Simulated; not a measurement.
Spin states of [Al(Me)3]+, started from a rough parent molecule geometry. Each multiplicity (2, 4) was relaxed separately from this start (or a copy with other small noise):

```xyz
13

Al     0.0239    -0.0038     0.0360
C     -1.3762    -1.4190    -0.2281
H     -1.1524    -2.1709    -0.8993
H     -2.3656    -1.0225    -0.4717
H     -1.5434    -1.9316     0.7912
C     -0.2058     1.6800    -1.0493
H      0.6556     1.7840    -1.8063
H     -0.1186     2.5746    -0.3853
H     -1.1293     1.7564    -1.5827
C      1.5507    -0.2748     1.2106
H      1.9830     0.6865     1.5578
H      2.3923    -0.7943     0.7131
H      1.2858    -0.8645     2.1140
```

Charge 1. Energies are electronic, without zero-point terms. Only these multiplicities were tried. The multiplicity alone is fixed; the spatial state is the one that the search reached.

What spin state does PBE0/def2-TZVP (unrestricted) prefer here?

Doublet < quartet. The doublet lies lowest; the quartet follows 66.0 kcal/mol above it.

| state | ΔE (kcal/mol) | <S²> | point group | bonding | Hessian |
|---|---|---|---|---|---|
| doublet | 0.0 | 0.76 | C1 | same bonds, planar with angles of 105°, 105° and 150° | minimum |
| quartet | 66.0 | 3.77 | C3v | same bonds, pyramidal, angles summing to 280° | minimum |

- doublet: distances Al1–C2 1.925 Å, Al1–C6 2.269 Å, Al1–C10 1.923 Å; angles at Al1 105, 105, 150°.
- quartet: distances Al1–C2 2.187 Å, Al1–C6 2.187 Å, Al1–C10 2.187 Å; angles at Al1 93, 93, 93°.
